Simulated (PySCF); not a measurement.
Gas-phase reaction: 3 Si₂H₆ + 2 SiO₂ = i-Si₄H₁₀ + 4 H₂SiO

Energies from PySCF, thermal terms from the rigid-rotor harmonic-oscillator model, ideal gas at 1 bar. † marks an energy on the PBE0/def2-TZVP geometry and frequencies. MP2 freezes the core. All species are closed-shell singlets. B3LYP is the form with VWN-RPA correlation. H₂SiO: computed as isolated molecules; such fragments, hydroxides, amides, oligomers or adducts are transient or little studied in the gas. MP2 isn't extrapolated to the basis-set limit; its ΔH°(298 K) is 94.9 kJ in def2-SVP and 85.2 kJ in def2-TZVPP. The harmonic model lacks anharmonicity and excited electronic states, which grow with temperature; levels with a mode under 35 cm⁻¹ are left out. Internal rotation in Si₂H₆, i-Si₄H₁₀ is treated as a harmonic vibration of one conformer, which makes the entropy rough.

```tsv
level	ΔE electronic, kJ	ΔH°(298 K), kJ	ΔS°(298 K), J/K	ΔG°(2500 K), kJ
B3LYP/def2-TZVP†	87	82	64	-60
BLYP/def2-TZVP†	94	89	64	-53
M06-2X/def2-TZVP†	82	77	64	-64
MP2/def2-SVP†	100	95	64	-47
MP2/def2-TZVPP†	90	85	64	-56
```
ΔH° is lowest at M06-2X/def2-TZVP† and highest at MP2/def2-SVP†. No reference value is set beside these.
